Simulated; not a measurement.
# Sr2C (model cell, started as cuprite): phonons and vibrational spectra

Aim: the vibrations of Sr2C (model cell, started as cuprite), their spectra, and whether the structure is stable.

Method: DFT PBE, scalar-relativistic, plane waves, PAW.

The structure was built from a prototype and need not be the compound's stable phase.

## (1) The starting structure

It takes space group Pn-3m (No. 224, cubic). The conventional cell has a = 5.446 Å, b = 5.446 Å, c = 5.446 Å, α = 90.00°, β = 90.00°, γ = 90.00°. Nearest to C lie 4 Sr at 2.36 Å. Nearest to Sr lie 2 C at 2.36 Å. Farther neighbours are not listed.

## (2) Rough relaxation

A rough relaxation comes first, because large forces or stress need no tight tolerances yet.

Contents of input.yaml:

```yaml
crystal:
  lattice:
    - [5.44649, 0.0, 0.0]
    - [0.0, 5.44649, 0.0]
    - [0.0, 0.0, 5.44649]
  atoms:
    - { symbol: C, position: [0.0, 0.0, 0.0] }
    - { symbol: C, position: [0.5, 0.5, 0.5] }
    - { symbol: Sr, position: [0.25, 0.25, 0.25] }
    - { symbol: Sr, position: [0.75, 0.75, 0.25] }
    - { symbol: Sr, position: [0.75, 0.25, 0.75] }
    - { symbol: Sr, position: [0.25, 0.75, 0.75] }
kpoints:
  mp_grid: { grid: [4, 4, 4] }
hamiltonian:
  xc: pbe
scf:
  occupations: { method: gaussian, width: 0.1 }
output:
  forces: true
  stress: true
  eigenvalues: true
relax:
  adjacent_minimum: "off"
  f_tol: 0.05
  max_steps: 80
  cell: { stress_tol: 0.5 }
```

Launch:

```
$ dft run input.yaml --threads 8 --pin off --max-ram 14336MiB --backend cpu --events-out ev --progress --plain --runs-dir out
```

Numbers of over 12 decimals in the logs are rounded to 6 here.

What it wrote:

```text
The last accepted step is kept in <dir> (removed where the run ends without a failure and the disk answers)
Engine: dft, aarch64-unknown-linux-gnu
Pseudopotentials: kind: paw
Pseudopotential: C, paw, valence charge 4, recommended cutoff 420 eV (normal), C.paw
Pseudopotential: Sr, paw, valence charge 10, recommended cutoff 420 eV (normal), Sr.paw
Functional definition: PBE
  parameter kappa = 0.804
[...]
cell:  # Å, volume = 211.8745 Å³
    - [5.961555, 0, 0]
    - [0, 5.961555, 0]
    - [0, 0, 5.961555]
  atoms:
    - { symbol: C, position: [0, 0, 0] }
    - { symbol: C, position: [0.5, 0.5, 0.5] }
    - { symbol: Sr, position: [0.25, 0.25, 0.25] }
    - { symbol: Sr, position: [0.750000, 0.750000, 0.25] }
    - { symbol: Sr, position: [0.750000, 0.25, 0.750000] }
    - { symbol: Sr, position: [0.25, 0.750000, 0.750000] }
[key lines of the parts left out:]
SCF converged after 6 iterations
Free energy (F): -14673.542248 eV
Fermi energy:    5.389974 eV
P = ⅓ Tr σ = 0.4322 GPa (4.322 kbar)
```

The job ended after 3 s (8 threads of Arm Neoverse V1, shared host; peak memory 0.6 GiB).

Relaxation path:

```csv
step,energy less that of the first step (eV),largest force component (eV/Å),pressure (GPa),volume (Å³)
1,0.0000,0.0000,13.28,161.57
2,-1.3472,0.0000,5.02,186.37
3,-1.6924,0.0000,1.15,205.44
4,-1.7164,0.0000,0.16,211.87
5*,-1.7705,0.0000,0.43,211.87
```

Relaxation steps marked * repeat the geometry before them on a plane-wave basis chosen anew for their cell, so energy and pressure can jump there.

Forces are held to the 48 operations that the run works with; a distortion that breaks them can't arise in this run.

```
conventional cell, symmetrised  before  after   change
                         a (Å)   5.446  5.962   +9.5 %
                         b (Å)   5.446  5.962   +9.5 %
                         c (Å)   5.446  5.962   +9.5 %
              volume (Å³/atom)   26.93  35.31  +31.1 %
```

Final coordinates:

```
C Sr
1.0
     5.96155    0.00000    0.00000
     0.00000    5.96155    0.00000
     0.00000    0.00000    5.96155
C Sr
2 4
Direct
  0.00000 0.00000 0.00000
  0.50000 0.50000 0.50000
  0.25000 0.25000 0.25000
  0.75000 0.75000 0.25000
  0.75000 0.25000 0.75000
  0.25000 0.75000 0.75000
```

Numbers from this step:

```
pressure          : 0.4322 GPa
volume per atom   : 35.31 Å³
gap on the k-mesh : 0 eV
```

In this step the volume went from 26.93 to 35.31 Å³/atom.

## (3) Relaxation

The cell and atoms are relaxed, since residual forces and stress would shift the frequencies.

input.yaml: that of step 2 with these lines changed.

```diff
@@ -2,5 +2,5 @@
   lattice:
-    - [5.44649, 0.0, 0.0]
-    - [0.0, 5.44649, 0.0]
-    - [0.0, 0.0, 5.44649]
+    - [5.9615547859, 0.0, 0.0]
+    - [0.0, 5.9615547859, 0.0]
+    - [0.0, 0.0, 5.9615547859]
   atoms:
@@ -13,3 +13,3 @@
 kpoints:
-  mp_grid: { grid: [4, 4, 4] }
+  mp_grid: { grid: [6, 6, 6] }
 hamiltonian:
@@ -24,4 +24,4 @@
   adjacent_minimum: "off"
-  f_tol: 0.05
+  f_tol: 0.005
   max_steps: 80
-  cell: { stress_tol: 0.5 }
+  cell: { stress_tol: 0.05 }
```

What it wrote:

```text
[...]
Crystal: 6 atoms, lattice volume = 211.874 Å³
Basis set: ecut = 420 eV, 4139 PW (Γ), exchange–correlation on 80×80×80 points (8 copies of the dense FFT grid, shifted against one another)
Bands: 30, of which v1, the nominal top of the filled ones, is band 24 counted from 1 (23 counted from 0)
Symmetry: 48 space group operations
[...]
k-points: 20 of 216
[...]
cell:  # Å, volume = 215.0548 Å³
    - [5.991235, 0, 0]
    - [0, 5.991235, 0]
    - [0, 0, 5.991235]
  atoms:
    - { symbol: C, position: [0, 0, 0] }
    - { symbol: C, position: [0.5, 0.5, 0.5] }
    - { symbol: Sr, position: [0.25, 0.25, 0.25] }
    - { symbol: Sr, position: [0.750000, 0.750000, 0.25] }
    - { symbol: Sr, position: [0.750000, 0.25, 0.750000] }
    - { symbol: Sr, position: [0.25, 0.750000, 0.750000] }
[key lines of the parts left out:]
SCF converged after 6 iterations
Free energy (F): -14673.558293 eV
Fermi energy:    5.269513 eV
P = ⅓ Tr σ = -0.0003 GPa (-0.003 kbar)
```

The job ended after 5.1 s (8 threads; peak memory 0.69 GiB; 34 s of CPU time).

The steps of the relaxation:

| step | energy less that of the first step (eV) | largest force component (eV/Å) | pressure (GPa) | volume (Å³) |
| --- | --- | --- | --- | --- |
| 1 | 0.0000 | 0.0000 | 0.42 | 211.87 |
| 2 | 0.0006 | 0.0000 | -0.34 | 217.72 |
| 3 | -0.0031 | 0.0000 | -0.01 | 215.05 |
| 4* | -0.0040 | 0.0000 | 0.00 | 215.05 |

Relaxation steps marked * repeat the geometry before them on a plane-wave basis chosen anew for their cell, so energy and pressure can jump there.

The run keeps the 48 symmetry operations that it works with, so distortions that break them were not tested.

```csv
"conventional cell, symmetrised",before,after,change
a (Å),5.962,5.991,+0.5 %
b (Å),5.962,5.991,+0.5 %
c (Å),5.962,5.991,+0.5 %
volume (Å³/atom),35.31,35.84,+1.5 %
```

Final coordinates:

```xyz
6
Lattice="5.9912 0.0000 0.0000 0.0000 5.9912 0.0000 0.0000 0.0000 5.9912" Properties=species:S:1:pos:R:3 pbc="T T T"
C     0.0000    0.0000    0.0000
C     2.9956    2.9956    2.9956
Sr    1.4978    1.4978    1.4978
Sr    4.4934    4.4934    1.4978
Sr    4.4934    1.4978    4.4934
Sr    1.4978    4.4934    4.4934
```

This step gave:

| Item | Value |
| --- | --- |
| pressure | -2.60e-4 GPa |
| volume per atom | 35.84 Å³ |

In this step the volume went from 35.31 to 35.84 Å³/atom.

## (4) Tight relaxation

Phonons need a cell at rest on their own settings, so the relaxation is repeated with tight tolerances on forces and stress, using the mesh and the filling of the phonon run that follows.

input.yaml: that of step 3 with these lines changed.

```diff
@@ -2,5 +2,5 @@
   lattice:
-    - [5.9615547859, 0.0, 0.0]
-    - [0.0, 5.9615547859, 0.0]
-    - [0.0, 0.0, 5.9615547859]
+    - [5.9912354486, 0.0, 0.0]
+    - [0.0, 5.9912354486, 0.0]
+    - [0.0, 0.0, 5.9912354486]
   atoms:
@@ -17,3 +17,3 @@
 scf:
-  occupations: { method: gaussian, width: 0.1 }
+  occupations: { method: methfessel_paxton, width: 0.15 }
 output:
@@ -24,4 +24,4 @@
   adjacent_minimum: "off"
-  f_tol: 0.005
-  max_steps: 80
-  cell: { stress_tol: 0.05 }
+  f_tol: 0.001
+  max_steps: 60
+  cell: { stress_tol: 0.01 }
```

What it wrote:

```text
[...]
Crystal: 6 atoms, lattice volume = 215.055 Å³
Basis set: ecut = 420 eV, 4169 PW (Γ), exchange–correlation on 90×90×90 points (8 copies of the dense FFT grid, shifted against one another)
Bands: 30, of which v1, the nominal top of the filled ones, is band 24 counted from 1 (23 counted from 0)
[... 1 set-up line left out ...]
[...]
k-points: 20 of 216
[...]
cell:  # Å, volume = 215.0548 Å³
    - [5.9912354486, 0.0, 0.0]
    - [0.0, 5.9912354486, 0.0]
    - [0.0, 0.0, 5.9912354486]
  atoms:
    - { symbol: C, position: [0.0, 0.0, 0.0] }
    - { symbol: C, position: [0.5, 0.5, 0.5] }
    - { symbol: Sr, position: [0.25, 0.25, 0.25] }
    - { symbol: Sr, position: [0.750000, 0.750000, 0.25] }
    - { symbol: Sr, position: [0.750000, 0.25, 0.750000] }
    - { symbol: Sr, position: [0.25, 0.750000, 0.750000] }
[key lines of the parts left out:]
SCF converged after 6 iterations
Free energy (F): -14673.542122 eV
Fermi energy:    5.274342 eV
P = ⅓ Tr σ = -0.0030 GPa (-0.030 kbar)
```

The job ended after 2.6 s (8 threads; peak memory 0.69 GiB).

Little changed from the start: no atom moved by 0.005 Å and no cell edge by 0.1 %.

This step gave:

```yaml
pressure: -0.003013 GPa
```

The forces vanish by symmetry and the pressure is -0.003 GPa, within the tolerances set. The cell now holds 35.84 Å³/atom.

## (5) Modes at Γ

The zone centre is the only wavevector solved here; it holds the modes that light can see, as far as symmetry allows. No field response is asked, since the mesh shows no gap.

input.yaml: that of step 4 with these lines changed.

```diff
@@ -19,9 +19,4 @@
 output:
-  forces: true
-  stress: true
   eigenvalues: true
-relax:
-  adjacent_minimum: "off"
-  f_tol: 0.001
-  max_steps: 60
-  cell: { stress_tol: 0.01 }
+phonons:
+  method: dfpt
```

What it wrote:

```text
[...]
Crystal: 6 atoms, lattice volume = 215.055 Å³
Basis set: ecut = 420 eV, 4169 PW (Γ), exchange–correlation on 96×96×96 points (8 copies of the dense FFT grid, shifted against one another)
Bands: 30, of which v1, the nominal top of the filled ones, is band 24 counted from 1 (23 counted from 0)
[... 1 set-up line left out ...]
k-points: 68 of 216 (irreducible under 2 space group operations, time reversal used)
[...]
SCF iter   1: F=—  HF=-14673.558683 eV  |F-HF|=—  |Δ(HF+E_count)|=         —  Δρ=4.73e-3  dr2=1.40e-1  ethr=1.77e-3  ⟨swp⟩=10.5  Hψ=12377  notcnv=0
[...]
SCF iter  10: F=-14673.542122 eV  HF=-14673.542122 eV  |F-HF|=3.64e-12  |Δ(HF+E_count)|=  1.09e-11  S|Δr|=    0.00e0  Δρ=2.80e-8  dr2=2.02e-12  ethr=1.00e-12  ⟨swp⟩=8.7  Hψ=11150  notcnv=0
SCF 1 converged in 10 iterations: F = -14673.542122 eV  dr2 = 2.02e-12
[...]
DFPT response loops at Γ: preconditioner auto → Kerker (q_TF=auto, 2.125 Å⁻¹) (partly filled bands, converged f_vac=0.000); β = 1.00, the filter's whole step (`scf.mixing.beta` (0.50) is not read by the response loops under this deck's `scf.mixing.preconditioner`; to damp them name `kerker` or `kerker_dos`, under which they read `scf.mixing.beta`, and type it under 1.00, their step now; both keys bind the ground state too); Broyden in place of MSR1
SCF converged after 10 iterations
[...]
Free energy (F): -14673.542122 eV
[...]
Internal energy: -14673.544829 eV  (E = F + TS)
E sigma→0 (E₀):  -14673.542799 eV
Entropy (-TS):   0.002706 eV (0.451 meV/atom)
Fermi energy:    5.274342 eV
[...]
--- Band table (eV; the first three rows and the last of 68) ---
  k-point 0: bands = [... 20 lower, 3.6068, 3.6068, 5.7639, 5.7639, 5.7639, 6.2375, 6.2375, 6.7117, ... 2 higher]
  k-point 1: bands = [... 20 lower, 3.7188, 3.7188, 5.5182, 5.5182, 5.5679, 6.2730, 6.3974, 6.5436, ... 2 higher]
  k-point 2: bands = [... 20 lower, 4.0338, 4.0338, 5.0354, 5.0354, 5.3881, 5.8602, 6.3782, 6.7380, ... 2 higher]
  k-point 67: bands = [... 20 lower, 3.7012, 4.7986, 4.7986, 4.7986, 5.6495, 5.6495, 5.6495, 7.9783, ... 2 higher]
--- Phonons (Γ-DFPT): 2 representative perturbations + reference, on 68 of 216 k-points (Σ response iterations 7) ---
  k mesh reduced under 2 symmetry operations, with k and −k counted as one. Each operation leaves every solved perturbation unchanged. A smaller set is not used because it would not reduce the number of displacements times k-points to solve
  ASR residual: 6.591e-5 → 0.000e0 eV/Å²; symmetrization residual: 6.815e-7 eV/Å²
  ASR residual per site (eV/Å²): 2.59e-5 2.59e-5 6.59e-5 6.59e-5 6.59e-5 6.59e-5
  Γ frequencies (cm⁻¹): -91.88 -91.88 -91.88 0.00 0.00 0.00 66.67 66.67 66.67 106.25 106.25 148.88 288.52 288.52 288.52 319.98 319.98 319.98
  non-analytic LO–TO correction: not included (Born effective charges unavailable; polar crystals: no LO–TO splitting at Γ)
```

It took 23 s on 8 threads; peak memory 1.8 GiB.

In the SCF lines HF is the Harris–Foulkes energy and dr2 the Hartree energy of the density residual, in eV; the loop may stop once dr2 is under the threshold and the program's other checks hold. Hψ counts applications of the Hamiltonian.

This step gave:

```
sum-rule residual before enforcement                    : 6.59e-5 eV/Å²
point group                                             : m-3m
highest optical mode at the zone centre (no LO-TO term) : 320.0 cm⁻¹
lowest optical zone-centre mode                         : -91.88 cm⁻¹
```

Patterns of degenerate modes are one choice out of their space. The modes at Γ (shares of kinetic energy by element, %) (negative means imaginary):

```csv
mode,frequency (cm⁻¹),symmetry,C %,Sr %
1,-91.9,T1u,22,78
2,-91.9,T1u,22,78
3,-91.9,T1u,22,78
4,0.0,acoustic,6,94
5,0.0,acoustic,6,94
6,0.0,acoustic,6,94
7,66.7,T2u,0,100
8,66.7,T2u,0,100
9,66.7,T2u,0,100
10,106.2,Eu,0,100
11,106.2,Eu,0,100
12,148.9,A2u,0,100
13,288.5,T1u,71,29
14,288.5,T1u,71,29
15,288.5,T1u,71,29
16,320.0,T2g,100,0
17,320.0,T2g,100,0
18,320.0,T2g,100,0
```

Displacements in mode 1 (-91.9 cm⁻¹), the largest set to 1:
```
C1   0.00  0.23 -1.00
C2   0.00  0.23 -1.00
Sr3 -0.26 -0.36  0.15
Sr4  0.42  0.33 -0.01
Sr5 -0.42  0.33 -0.01
Sr6  0.26 -0.36  0.15
```

Displacements in mode 17 (320.0 cm⁻¹), the largest set to 1:
```
C1   0.00 -0.28 -1.00
C2   0.00  0.28  1.00
Sr3  0.00  0.00  0.00
Sr4  0.00  0.00  0.00
Sr5  0.00  0.00  0.00
Sr6  0.00  0.00  0.00
```

Before it was imposed, the acoustic sum rule was missed by 6.6e-5 eV/Å². Small misses are needed for a sound result but don't prove that mesh and cutoff are converged. The lowest optical mode is imaginary, 91.9i cm⁻¹, so the energy falls along it.

## (6) Summary of results

```
space group after relaxation (within 0.01 Å)            : Pn-3m
volume per atom                                         : 35.8 Å³
electronic character                                    : no gap on this mesh
highest optical mode at the zone centre (no LO-TO term) : 320 cm⁻¹
lowest optical zone-centre mode                         : -91.9 cm⁻¹
imaginary modes at Γ (the only wavevector solved)       : yes
```

What this shows: A zone-centre mode is imaginary (91.9i cm⁻¹), so this structure is not a minimum of the energy. The optical modes at Γ span -92 to 320 cm⁻¹ (negative means imaginary). The dispersion is not part of this account. The highest mode in this list at Γ, 320.0 cm⁻¹, is mostly motion of C (100 % of the kinetic energy). With no gap, or one that is small against the smearing, the frequencies hang on the k mesh and the smearing, most of all near Kohn anomalies. The starting cell was built on a prototype and not taken from a measurement, so the phase need not exist. These are harmonic frequencies at zero temperature: anharmonic shifts, linewidths and thermal expansion are left out.

[Logs are printed without paths, hosts, clocks, repeated set-up lines and the standing remarks that a program may print on its own settings, such as how far it seeks lower states.]

[Hosts, paths, dates, database ids (printed as entryN), source tags and the programs' standing remarks are cut or masked in the printed files.]
